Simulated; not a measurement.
# The perfect armchair germanene nanoribbon (N = 6, H edges)

Wanted: the relaxed geometry and the bands of the armchair germanene nanoribbon (N = 6, H edges).

Calculated with an electronic-structure code; DFT PBE, plane waves, PAW; relaxation of a wire's period, in the first sound run; inputs show where later runs differ.

## 1. The starting structure

The cell holds 16 atoms: 12 Ge and 4 H. Cell: a = 19.834 Å, b = 7.670 Å, c = 7.080 Å, α = 90.0°, β = 90.0°, γ = 90.0°. Vacuum lies along a and b. The structure's axis is c.

Structure file:

```cif
data_structure
_symmetry_space_group_name_H-M 'P 1'
_symmetry_Int_Tables_number 1
_cell_length_a 19.8340
_cell_length_b 7.6700
_cell_length_c 7.0800
_cell_angle_alpha 90.000
_cell_angle_beta 90.000
_cell_angle_gamma 90.000
_cell_volume 1077.06
loop_
_atom_site_label
_atom_site_type_symbol
_atom_site_fract_x
_atom_site_fract_y
_atom_site_fract_z
_atom_site_occupancy
Ge1 Ge 0.24240 0.54368 0.00000 1
Ge2 Ge 0.44849 0.54368 0.00000 1
Ge3 Ge 0.65458 0.54368 0.00000 1
Ge4 Ge 0.24240 0.45632 0.33333 1
Ge5 Ge 0.44849 0.45632 0.33333 1
Ge6 Ge 0.65458 0.45632 0.33333 1
H7 H 0.82356 0.54368 0.39336 1
H8 H 0.17646 0.45632 0.43997 1
Ge9 Ge 0.34544 0.54368 0.50000 1
Ge10 Ge 0.55154 0.54368 0.50000 1
Ge11 Ge 0.75763 0.54368 0.50000 1
Ge12 Ge 0.34544 0.45632 0.83333 1
Ge13 Ge 0.55154 0.45632 0.83333 1
Ge14 Ge 0.75763 0.45632 0.83333 1
H15 H 0.17646 0.54368 0.89336 1
H16 H 0.82356 0.45632 0.93997 1
```

## 2. Relaxing the period

Band widths follow the bond lengths, so the wire is relaxed first. The atoms and the third cell vector are free; the box across stays fixed as vacuum. A Fermi-Dirac smearing is set since the result may be a metal. The pressure printed is a third of the stress's trace over the whole box, vacuum included; only the stress along the axis is relaxed.

The input, input.yaml:

```yaml
crystal:
  lattice:
    - [19.834, 0.0, 0.0]
    - [0.0, 7.67, 0.0]
    - [0.0, 0.0, 7.08]
  atoms:
    - { symbol: Ge, position: [0.242396812, 0.543676662, 0.0] }
    - { symbol: Ge, position: [0.448489375, 0.543676662, 0.0] }
    - { symbol: Ge, position: [0.654581939, 0.543676662, 0.0] }
    - { symbol: Ge, position: [0.242396812, 0.456323338, 0.333333333] }
    - { symbol: Ge, position: [0.448489375, 0.456323338, 0.333333333] }
    - { symbol: Ge, position: [0.654581939, 0.456323338, 0.333333333] }
    - { symbol: H, position: [0.823560375, 0.543676662, 0.393361582] }
    - { symbol: H, position: [0.176464657, 0.456323338, 0.439971751] }
    - { symbol: Ge, position: [0.345443093, 0.543676662, 0.5] }
    - { symbol: Ge, position: [0.551535657, 0.543676662, 0.5] }
    - { symbol: Ge, position: [0.75762822, 0.543676662, 0.5] }
    - { symbol: Ge, position: [0.345443093, 0.456323338, 0.833333333] }
    - { symbol: Ge, position: [0.551535657, 0.456323338, 0.833333333] }
    - { symbol: Ge, position: [0.75762822, 0.456323338, 0.833333333] }
    - { symbol: H, position: [0.176464657, 0.543676662, 0.893361582] }
    - { symbol: H, position: [0.823560375, 0.456323338, 0.939971751] }
kpoints:
  mp_grid: { grid: [1, 1, 12] }
scf:
  occupations: { method: fermi_dirac, width: 0.05 }
hamiltonian:
  xc: pbe
relax:
  cell: { fix: [a, b, alpha, beta, gamma] }
  max_steps: 45
  f_tol: 0.03
```

Command:

```
dft run input.yaml --threads 4 --pin off --max-ram 16384MiB --backend cpu --events-out ev --progress --plain --runs-dir out
```

Numbers of over 12 decimals in the logs are rounded to 6 here.

Log:

```text
Engine: dft, aarch64-unknown-linux-gnu
Pseudopotentials: kind: paw
Pseudopotential: Ge, paw, valence charge 14, recommended cutoff 420 eV (normal), Ge.paw
Pseudopotential: H, paw, valence charge 1, recommended cutoff 420 eV (normal), H.paw
Functional definition: PBE
  parameter kappa = 0.804
  parameter beta = 0.066725
  exchange = pbe_x(kappa = kappa, mu = beta*pi^2/3)
  correlation = pbe_c(beta = beta)
Crystal: 16 atoms, lattice volume = 1077.058 Å³
Basis set: ecut = 420 eV, 21053 PW (Γ), exchange–correlation on 270×108×96 points (8 copies of the dense FFT grid, shifted against one another)
Bands: 104, of which v1, the nominal top of the filled ones, is band 86 counted from 1 (85 counted from 0)
Symmetry: 4 space group operations
Space group: P2/c (ITA 13), of the structure as read, at distance tolerance 1.0e-4 Å
k-points: 7 of 12
Non-local potential: Ge, projectors of the file, l = 0: 2, l = 1: 2, l = 2: 3, l = 3: 1
Non-local potential: H, projectors of the file, l = 0: 2, l = 1: 1
PAW form: soft (Blöchl's): semilocal exchange-correlation on the pseudo side does not see the compensation charge
PAW one-centre angular grid: Ge, 590 points (default); XC on 64 Gauss nodes
PAW one-centre angular grid: H, 110 points (default); XC on 64 Gauss nodes
Initial density: superposition of atomic densities (neutral atoms: chi_scale 0, normalization atom), corrected by the library's trained network
Initial wavefunctions: pseudopotential atomic-orbital guess
Functional: x = pbe(κ = 0.804, μ = 0.219515), c = pbe(β = 0.066725)
SCF iter   1: F=—  HF=-51595.167964 eV  |F-HF|=—  |Δ(HF+E_count)|=         —  Δρ=1.67e-3  dr2=8.24e-2  ethr=1.77e-3  ⟨swp⟩=6.3  Hψ=2733  notcnv=0  defer=12
preconditioner: auto → Resta (q_TF=auto, 2.010 Å⁻¹)  ε∞=2.2  [insulator: Δε(μ)=0.404 eV  Ē_g=7.563 eV  σ=0.050 eV  W_gap=0.97  n_scr=156 (ndim 8)  ℏωp=8.2 eV  f_vac=0.613  D(μ)=0.13/eV (n_scr^D=0)  ε∞_Penn≈2.2  vacuum switching on, ρ_ref=4.1e-3 e/Å³]
SCF iter   2: F=—  HF=-51595.164720 eV  |F-HF|=—  |Δ(HF+E_count)|=   3.24e-3  Δρ=8.59e-4  dr2=2.63e-2  ethr=4.79e-5  ⟨swp⟩=3.0  Hψ=1510  notcnv=0  defer=58
SCF iter   3: F=—  HF=-51595.173743 eV  |F-HF|=—  |Δ(HF+E_count)|=   9.02e-3  Δρ=6.57e-4  dr2=3.78e-2  ethr=1.53e-5  ⟨swp⟩=3.0  Hψ=1335  notcnv=0  defer=58
SCF iter   4: F=—  HF=-51595.175488 eV  |F-HF|=—  |Δ(HF+E_count)|=   1.74e-3  Δρ=2.21e-4  dr2=1.86e-3  ethr=1.53e-5  ⟨swp⟩=2.0  Hψ=825  notcnv=0  defer=58
SCF iter   5: F=—  HF=-51595.177100 eV  |F-HF|=—  |Δ(HF+E_count)|=   1.61e-3  Δρ=9.36e-5  dr2=1.50e-4  ethr=1.08e-6  ⟨swp⟩=3.0  Hψ=1295  notcnv=0  defer=58
SCF iter   6: F=—  HF=-51595.177590 eV  |F-HF|=—  |Δ(HF+E_count)|=   4.90e-4  Δρ=3.29e-5  dr2=1.46e-5  ethr=8.70e-8  ⟨swp⟩=2.0  Hψ=852  notcnv=0  defer=58
SCF iter   7: F=—  HF=-51595.177557 eV  |F-HF|=—  |Δ(HF+E_count)|=   3.34e-5  Δρ=1.04e-5  dr2=3.70e-6  ethr=8.51e-9  ⟨swp⟩=3.0  Hψ=1512  notcnv=0  defer=58
SCF iter   8: F=—  HF=-51595.177557 eV  |F-HF|=—  |Δ(HF+E_count)|=   1.00e-7  Δρ=3.35e-6  dr2=2.60e-7  ethr=2.15e-9  ⟨swp⟩=3.0  Hψ=1305  notcnv=0  defer=58
SCF iter   9: F=-51595.177557 eV  HF=-51595.177557 eV  |F-HF|=1.45e-7  |Δ(HF+E_count)|=   4.66e-7  Δρ=1.02e-6  dr2=1.46e-8  ethr=5.81e-11  ⟨swp⟩=4.0  Hψ=2143  notcnv=0
SCF 1 converged in 9 iterations: F = -51595.177557 eV  dr2 = 1.46e-8
  greatest PAW one-centre occupation: 0.998 electrons in one spin orbital (limit 2), on the Ge atom at site 13 (counted from 0), in its partial waves of l = 2
relax step   1: F+E_penalty+E_count = -51595.17755726 eV  Δ(F+E_penalty+E_count) = +0.000e0 eV  max|allowed force component| = 1.226e0 eV/Å  Δτ_max = 0.0000 Å  P = -0.391 GPa  Ω = 1077.058 Å³  fix = [a, b, alpha, beta, gamma]  reactions: a -0.550, b +0.281 GPa; alpha -0.115 GPa/rad  (9 SCF iters, dr2 threshold 1.00e-7 eV, accepted)
Crystal: 16 atoms, lattice volume = 1063.033 Å³
Basis set: ecut = 420 eV, 20793 PW (Γ), exchange–correlation on 270×108×96 points (8 copies of the dense FFT grid, shifted against one another)
Initial density: handed on by an earlier stage of this run
Initial wavefunctions: those handed on with the density
iter 1 solved again at ethr=2.25e-4 eV; its pass at ethr=3.10e-3 eV (dr2=3.87e-1 eV) is discarded
SCF iter   1: F=—  HF=-51595.680648 eV  |F-HF|=—  |Δ(HF+E_count)|=         —  Δρ=7.61e-3  dr2=3.89e-1  ethr=2.25e-4  ⟨swp⟩=5.6  Hψ=3566  notcnv=0  defer=2
preconditioner: auto → Resta (q_TF=auto, 2.014 Å⁻¹)  ε∞=2.1  [insulator: Δε(μ)=0.428 eV  Ē_g=7.707 eV  σ=0.050 eV  W_gap=0.97  n_scr=156 (ndim 8)  ℏωp=8.2 eV  f_vac=0.615  D(μ)=0.10/eV (n_scr^D=0)  ε∞_Penn≈2.1  vacuum switching on, ρ_ref=4.3e-3 e/Å³]
SCF iter   2: F=—  HF=-51595.632186 eV  |F-HF|=—  |Δ(HF+E_count)|=   4.85e-2  Δρ=3.82e-3  dr2=9.35e-2  ethr=2.25e-4  ⟨swp⟩=2.7  Hψ=990  notcnv=0  defer=18
SCF iter   3: F=—  HF=-51595.625336 eV  |F-HF|=—  |Δ(HF+E_count)|=   6.85e-3  Δρ=5.49e-4  dr2=1.68e-2  ethr=5.44e-5  ⟨swp⟩=2.9  Hψ=988  notcnv=0  defer=18
SCF iter   4: F=—  HF=-51595.623547 eV  |F-HF|=—  |Δ(HF+E_count)|=   1.79e-3  Δρ=3.16e-4  dr2=7.90e-3  ethr=9.79e-6  ⟨swp⟩=3.0  Hψ=1306  notcnv=0  defer=19
SCF iter   5: F=—  HF=-51595.623148 eV  |F-HF|=—  |Δ(HF+E_count)|=   3.98e-4  Δρ=1.15e-4  dr2=3.91e-4  ethr=4.59e-6  ⟨swp⟩=2.0  Hψ=786  notcnv=0  defer=19
SCF iter   6: F=—  HF=-51595.623311 eV  |F-HF|=—  |Δ(HF+E_count)|=   1.62e-4  Δρ=3.56e-5  dr2=2.72e-5  ethr=2.27e-7  ⟨swp⟩=2.0  Hψ=1275  notcnv=0  defer=19
SCF iter   7: F=—  HF=-51595.623338 eV  |F-HF|=—  |Δ(HF+E_count)|=   2.74e-5  Δρ=1.10e-5  dr2=2.34e-6  ethr=1.58e-8  ⟨swp⟩=2.9  Hψ=1340  notcnv=0  defer=19
SCF iter   8: F=-51595.623341 eV  HF=-51595.623341 eV  |F-HF|=2.97e-7  |Δ(HF+E_count)|=   2.81e-6  Δρ=3.97e-6  dr2=4.74e-7  ethr=9.30e-10  ⟨swp⟩=4.0  Hψ=2126  notcnv=0
SCF 2 converged in 8 iterations: F = -51595.623341 eV  dr2 = 4.74e-7
  greatest PAW one-centre occupation: 0.998 electrons in one spin orbital (limit 2), on the Ge atom at site 10 (counted from 0), in its partial waves of l = 2
relax step   2: F+E_penalty+E_count = -51595.62334053 eV  Δ(F+E_penalty+E_count) = -4.458e-1 eV  max|allowed force component| = 2.268e-1 eV/Å  Δτ_max = 0.1915 Å  P = +0.084 GPa  Ω = 1063.033 Å³  energy of the carried Pulay correction = +1.261e-3 eV  fix = [a, b, alpha, beta, gamma]  reactions: a -0.031, b +0.183 GPa; alpha +0.040 GPa/rad  (8 SCF iters, dr2 threshold 1.60e-6 eV, accepted)
Crystal: 16 atoms, lattice volume = 1066.501 Å³
Basis set: ecut = 420 eV, 20877 PW (Γ), exchange–correlation on 270×108×96 points (8 copies of the dense FFT grid, shifted against one another)
[...]
SCF iter   7: F=-51595.672499 eV  HF=-51595.672499 eV  |F-HF|=2.41e-8  |Δ(HF+E_count)|=   1.96e-7  Δρ=3.24e-6  dr2=1.83e-7  ethr=9.30e-10  ⟨swp⟩=4.0  Hψ=2100  notcnv=0
SCF 3 converged in 7 iterations: F = -51595.672499 eV  dr2 = 1.83e-7
relax step   3: F+E_penalty+E_count = -51595.67249922 eV  Δ(F+E_penalty+E_count) = -4.916e-2 eV  max|allowed force component| = 1.063e-1 eV/Å  Δτ_max = 0.1047 Å  P = +0.057 GPa  Ω = 1066.501 Å³  energy of the carried Pulay correction = +9.474e-4 eV  fix = [a, b, alpha, beta, gamma]  reactions: a -0.070, b +0.234 GPa; alpha +0.025 GPa/rad  (7 SCF iters, dr2 threshold 1.60e-6 eV, accepted)
[...]
relax step   4: F+E_penalty+E_count = -51595.68893847 eV  Δ(F+E_penalty+E_count) = -1.644e-2 eV  max|allowed force component| = 4.350e-2 eV/Å  Δτ_max = 0.1150 Å  P = +0.070 GPa  Ω = 1067.879 Å³  energy of the carried Pulay correction = +8.233e-4 eV  fix = [a, b, alpha, beta, gamma]  reactions: a +0.009, b +0.261 GPa; alpha +0.006 GPa/rad  (7 SCF iters, dr2 threshold 7.06e-7 eV, accepted)
[...]
relax step   5: F+E_penalty+E_count = -51595.69033171 eV  Δ(F+E_penalty+E_count) = -1.393e-3 eV  max|allowed force component| = 4.303e-2 eV/Å  Δτ_max = 0.0360 Å  P = +0.082 GPa  Ω = 1066.241 Å³  energy of the carried Pulay correction = +9.709e-4 eV  fix = [a, b, alpha, beta, gamma]  reactions: a -0.032, b +0.273 GPa; alpha -0.020 GPa/rad  (7 SCF iters, dr2 threshold 1.18e-7 eV, accepted)
[...]
relax step   6: F+E_penalty+E_count = -51595.69234813 eV  Δ(F+E_penalty+E_count) = -2.016e-3 eV  max|allowed force component| = 9.281e-3 eV/Å  Δτ_max = 0.0258 Å  P = +0.083 GPa  Ω = 1066.089 Å³  energy of the carried Pulay correction = +9.846e-4 eV  fix = [a, b, alpha, beta, gamma]  reactions: a -0.010, b +0.270 GPa; alpha -0.004 GPa/rad  (7 SCF iters, dr2 threshold 1.16e-7 eV, accepted)
Initial wavefunctions: pseudopotential atomic-orbital guess (no wavefunctions were taken with the density)
iter 1 solved again at ethr=2.58e-7 eV; its pass at ethr=3.10e-3 eV (dr2=4.44e-4 eV) is discarded
SCF iter   1: F=—  HF=-51595.691556 eV  |F-HF|=—  |Δ(HF+E_count)|=         —  Δρ=8.72e-6  dr2=1.36e-7  ethr=2.58e-7  ⟨swp⟩=4.4  Hψ=4518  notcnv=0
eigensolver tolerance schedule: the retry pair's looser diagonalisation over-reported the residual by 3271.54 of it (diagonalisation noise at 0.37 of the residual, at the tolerance the schedule requests for it); recorded, not acted on — ethr = c·dr2/N_el stays at c = 1.0e-1
preconditioner: auto → Resta (q_TF=auto, 2.013 Å⁻¹)  ε∞=2.1  [insulator: Δε(μ)=0.457 eV  Ē_g=7.693 eV  σ=0.050 eV  W_gap=0.98  n_scr=156 (ndim 8)  ℏωp=8.2 eV  f_vac=0.616  D(μ)=0.07/eV (n_scr^D=0)  ε∞_Penn≈2.1  vacuum switching on, ρ_ref=4.3e-3 e/Å³]
SCF iter   2: F=—  HF=-51595.691465 eV  |F-HF|=—  |Δ(HF+E_count)|=   9.04e-5  Δρ=4.64e-6  dr2=5.41e-8  ethr=7.88e-11  ⟨swp⟩=3.0  Hψ=1856  notcnv=0
SCF iter   3: F=—  HF=-51595.691465 eV  |F-HF|=—  |Δ(HF+E_count)|=   1.95e-7  Δρ=1.56e-6  dr2=1.35e-7  ethr=3.14e-11  ⟨swp⟩=2.0  Hψ=912  notcnv=0
SCF iter   4: F=—  HF=-51595.691465 eV  |F-HF|=—  |Δ(HF+E_count)|=   1.96e-9  Δρ=7.08e-7  dr2=1.44e-8  ethr=3.14e-11  ⟨swp⟩=2.0  Hψ=826  notcnv=0
SCF iter   5: F=—  HF=-51595.691465 eV  |F-HF|=—  |Δ(HF+E_count)|=   1.30e-9  Δρ=1.91e-7  dr2=5.05e-10  ethr=8.36e-12  ⟨swp⟩=2.0  Hψ=750  notcnv=0
SCF iter   6: F=-51595.691465 eV  HF=-51595.691465 eV  |F-HF|=5.09e-11  |Δ(HF+E_count)|=  4.66e-10  Δρ=5.72e-8  dr2=3.72e-11  ethr=1.00e-12  ⟨swp⟩=4.0  Hψ=2143  notcnv=0
SCF 7 converged in 6 iterations: F = -51595.691465 eV  dr2 = 3.72e-11
relax step   7: F+E_penalty+E_count = -51595.69146537 eV  Δ(F+E_penalty+E_count) = +8.828e-4 eV  max|allowed force component| = 9.202e-3 eV/Å  Δτ_max = 0.0000 Å  P = +0.082 GPa  Ω = 1066.089 Å³  fix = [a, b, alpha, beta, gamma]  reactions: a -0.011, b +0.270 GPa; alpha -0.004 GPa/rad  stress off target by 1.13e-2 GPa on what of the cell is left free  SCF on the basis re-selected at this cell (its energy is not comparable with the rows above)  (6 SCF iters)
basis re-selected at this cell: Δ(F+E_penalty+E_count) = +8.828e-4 eV, ΔP = -0.001 GPa vs the last step (what re-selecting the basis moved, of the pressure what is left beyond the Pulay correction that the steps carried, after the strain that the cell walked since its last selection, with what the two solves' SCF thresholds leave and, on support functions, any second-order correction that the steps lacked; it is no m [...]
SCF converged after 6 iterations
Free energy (F): -51595.691465 eV
Harris-Foulkes:  -51595.691465 eV  (|F-HF|=5.09e-11)
Internal energy: -51595.690357 eV  (E = F + TS)
E sigma→0 (E₀):  -51595.690911 eV
Entropy (-TS):   -0.001108 eV (-0.069 meV/atom)
Fermi energy:    -1.138859 eV
--- Per-component energies (eV) ---
  E_band       = -3371.242359
  E_kinetic    = 1373.231527
  E_local      = -72725.806674  (includes V_loc(G=0)·N_el)
  E_nonlocal   = 5015.856774
  E_hartree    = 33751.710250
  E_xc         = -931.006362
  E_vxc        = -804.495391  (∫ρ·V_xc dr)
  E_paw        = -24226.978889  (= ΣΔE_a)
  E_vpaw       = -3733.447956  (= ΣTr[D̂ρ^β])
  E_aug_tail   = -0.001059  (compensation charges beyond the density's cutoff)
  E_ewald      = 6147.304076
  E_smearing   = -0.001108  (= −TS)
  E_closure    = -0.000000  (closes the sum)
  Σ components = -51595.691465   (vs F -51595.691465, Δ=0.00e0)
--- Forces (eV/Å), atoms counted from 1 ---
  atom   1  Ge    -0.00920212     0.00057339    -0.00144087
  atom   2  Ge     0.00355168     0.00083219     0.00062012
  atom   3  Ge    -0.00257206    -0.00059944     0.00727586
  atom   4  Ge    -0.00920212    -0.00057339     0.00144087
  atom   5  Ge     0.00355168    -0.00083219    -0.00062012
  atom   6  Ge    -0.00257206     0.00059944    -0.00727586
  atom   7  H     -0.00833370    -0.00105467     0.00826415
  atom   8  H      0.00833370     0.00105467    -0.00826415
  atom   9  Ge     0.00257206    -0.00059944     0.00727586
  atom  10  Ge    -0.00355168     0.00083219     0.00062012
  atom  11  Ge     0.00920212     0.00057339    -0.00144087
  atom  12  Ge     0.00257206     0.00059944    -0.00727586
  atom  13  Ge    -0.00355168    -0.00083219    -0.00062012
  atom  14  Ge     0.00920212    -0.00057339     0.00144087
  atom  15  H      0.00833370    -0.00105467     0.00826415
  atom  16  H     -0.00833370     0.00105467    -0.00826415
  max |Σ_I F_I| component: 3.47e-18 eV/Å
--- Stress (GPa, compression-positive) ---
       -0.011439       0.000000       0.000000
        0.000000       0.270224       0.004256
        0.000000       0.004256      -0.011301
  P = ⅓ Tr σ = 0.0825 GPa (0.825 kbar)
--- Relaxed structure (6 steps of the walk, 6 accepted, 1 SCFs on fresh bases) ---
  F+E_penalty+E_count = -51595.69146537 eV   max|allowed force component| = 9.202e-3 eV/Å   (the final SCF, on the basis selected at the relaxed cell)
  cell:  # Å, volume = 1066.0887 Å³
    - [19.834, 0.0, 0.0]
    - [0.0, 7.67, 0]
    - [0.0, 0, 7.007897]
  atoms:
    - { symbol: Ge, position: [0.249032, 0.544903, 0.00526254] }
    - { symbol: Ge, position: [0.448833, 0.543762, -1.2719266153401218e-5] }
    - { symbol: Ge, position: [0.652259, 0.545684, -0.000381667] }
    - { symbol: Ge, position: [0.249032, 0.455097, 0.328071] }
    - { symbol: Ge, position: [0.448833, 0.456238, 0.333346] }
    - { symbol: Ge, position: [0.652259, 0.454316, 0.333715] }
    - { symbol: H, position: [0.817428, 0.495001, 0.398226] }
    - { symbol: H, position: [0.182597, 0.504999, 0.435107] }
    - { symbol: Ge, position: [0.347766, 0.545684, 0.499618] }
    - { symbol: Ge, position: [0.551192, 0.543762, 0.499987] }
    - { symbol: Ge, position: [0.750993, 0.544903, 0.505263] }
    - { symbol: Ge, position: [0.347766, 0.454316, 0.833715] }
    - { symbol: Ge, position: [0.551192, 0.456238, 0.833346] }
    - { symbol: Ge, position: [0.750993, 0.455097, 0.828071] }
    - { symbol: H, position: [0.182597, 0.495001, 0.898226] }
    - { symbol: H, position: [0.817428, 0.504999, 0.935107] }
```

Wall time 84 s (4 threads of Arm Neoverse V1, shared host); peak memory 2.6 GiB.

The steps of the relaxation:

```
step  energy less that of the first step (eV)  largest force component (eV/Å)  pressure (GPa)  volume (Å³)
   1                                   0.0000                          1.2255           -0.39      1077.06
   2                                  -0.4458                          0.2268            0.08      1063.03
   3                                  -0.4949                          0.1063            0.06      1066.50
   4                                  -0.5114                          0.0435            0.07      1067.88
   5                                  -0.5128                          0.0430            0.08      1066.24
   6                                  -0.5148                          0.0093            0.08      1066.09
  7*                                  -0.5139                          0.0092            0.08      1066.09
```

Relaxation steps marked * repeat the geometry before them on a plane-wave basis chosen anew for their cell, so energy and pressure can jump there.

The run keeps the 4 symmetry operations that it works with, so distortions that break them were not tested.

```
cell as run  before  after  change
      c (Å)   7.080  7.008  -1.0 %
```

The atoms that moved most (Å, along periodic axes as changes of fractional coordinates times the final cell, across vacuum about the mean position):

```
atom      dx      dy      dz  length
  H8   0.122   0.373  -0.034   0.394
 H15   0.122  -0.373   0.034   0.394
 H16  -0.122   0.373  -0.034   0.394
  H7  -0.122  -0.373   0.034   0.394
Ge14  -0.132  -0.009  -0.037   0.137
Ge11  -0.132   0.009   0.037   0.137
 Ge4   0.132  -0.009  -0.037   0.137
 Ge1   0.132   0.009   0.037   0.137
```

The relaxed structure:

```cif
data_structure
_symmetry_space_group_name_H-M 'P 1'
_symmetry_Int_Tables_number 1
_cell_length_a 19.8340
_cell_length_b 7.6700
_cell_length_c 7.0079
_cell_angle_alpha 90.000
_cell_angle_beta 90.000
_cell_angle_gamma 90.000
_cell_volume 1066.09
loop_
_atom_site_label
_atom_site_type_symbol
_atom_site_fract_x
_atom_site_fract_y
_atom_site_fract_z
_atom_site_occupancy
Ge1 Ge 0.24903 0.54490 0.00526 1
Ge2 Ge 0.44883 0.54376 0.99999 1
Ge3 Ge 0.65226 0.54568 0.99962 1
Ge4 Ge 0.24903 0.45510 0.32807 1
Ge5 Ge 0.44883 0.45624 0.33335 1
Ge6 Ge 0.65226 0.45432 0.33371 1
H7 H 0.81743 0.49500 0.39823 1
H8 H 0.18260 0.50500 0.43511 1
Ge9 Ge 0.34777 0.54568 0.49962 1
Ge10 Ge 0.55119 0.54376 0.49999 1
Ge11 Ge 0.75099 0.54490 0.50526 1
Ge12 Ge 0.34777 0.45432 0.83371 1
Ge13 Ge 0.55119 0.45624 0.83335 1
Ge14 Ge 0.75099 0.45510 0.82807 1
H15 H 0.18260 0.49500 0.89823 1
H16 H 0.81743 0.50500 0.93511 1
```

This step gave:

* energy at zero smearing: -51595.6909 eV
* cell length along the wire: 7.008 Å

The cell's length comes to 7.008 Å with spin left out.

(Continued in part 2 of 3.)

[Logs are printed without paths, hosts, clocks, repeated set-up lines and the standing remarks that a program may print on its own settings, such as how far it seeks lower states.]

[Hosts, paths, dates, database ids (printed as entryN), source tags and the programs' standing remarks are cut or masked in the printed files.]
